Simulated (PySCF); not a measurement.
Gas-phase reaction: 5 H3SiCCH + 2 C3H8 ⇌ 5 vinylsilane + C6H6

Method: PySCF energies plus ideal-gas RRHO corrections (1 bar). † marks an energy on the PBE0/def2-TZVP geometry and frequencies; other levels use their own. 6-31G* has spherical d functions here. All species are closed-shell singlets. B3LYP is the form with VWN-RPA correlation.

```csv
level,"ΔH°(298 K), kJ"
B3LYP/6-31G*,-473
HF/6-31G*,-410
M06-2X/def2-TZVP†,…
PBE/def2-SVP,…
ωB97M-V/def2-TZVP†,…
ωB97X-V/def2-TZVP†,-464
```

Task: What belongs in the gaps?

Result: 
- M06-2X/def2-TZVP†, ΔH°(298 K), kJ: -423
- PBE/def2-SVP, ΔH°(298 K), kJ: -538
- ωB97M-V/def2-TZVP†, ΔH°(298 K), kJ: -446
